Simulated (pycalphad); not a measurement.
Phase fractions of Al-1.121Sn-19.2Zn (wt.%)

Computed with pycalphad from the COST 507 light-alloy database (1999), at 1 atm. These are 1990s assessments: newer ones move some temperatures and phases. Phase fractions are per mole of atoms.

```tsv
T (°C)	liquid	fcc	hcp (Zn)	bct (Sn)
627	1.000	-	-	-
587	0.151	0.849	-	-
547	0.030	0.970	-	-
507	0.013	0.987	-	-
467	0.008	0.992	-	-
427	0.006	0.994	-	-
387	0.005	0.995	-	-
347	0.004	0.996	-	-
307	0.004	0.996	-	-
267	0.004	0.996	-	-
227	0.004	0.984	0.013	-
187	-	0.955	0.042	0.003
147	-	0.937	0.060	0.003
107	-	0.925	0.072	0.003
```
